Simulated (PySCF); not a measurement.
Mg(Me)(SH), CH4MgS, SMILES [CH3][Mg][SH], CAM-B3LYP/def2-SVP optimised geometry.

```
7

Mg     0.10    -0.02     0.00
C     -1.97    -0.02     0.05
H     -2.37    -0.89     0.60
H     -2.41    -0.05    -0.96
H     -2.37     0.89     0.55
S      2.41    -0.02     0.00
H      2.50    -0.38    -1.30
```

Density from CAM-B3LYP/def2-TZVP (PySCF) at that geometry.

Minimum of the electron density along straight lines between bonded atoms, close to the bond critical point (lines longer than 1.1 times the sum of covalent radii, or with two minima, are not listed):

```tsv
bond	length / Å	ρ at the minimum / e bohr⁻³	∇²ρ there / e bohr⁻⁵	position (fraction from the first atom)
Mg1–C2	2.076	[?]	0.26	0.42
C2–H3	1.102	0.263	-0.85	0.64
C2–H4	1.103	0.263	-0.85	0.64
C2–H5	1.102	0.263	-0.85	0.64
Mg1–S6	2.310	[?]	0.21	0.39
S6–H7	1.351	0.206	[?]	0.63
```

### Question
Complete the blanks.

### Answer

- Mg1–C2, ρ at the minimum / e bohr⁻³: 0.059
- Mg1–S6, ρ at the minimum / e bohr⁻³: 0.049
- S6–H7, ∇²ρ there / e bohr⁻⁵: -0.56
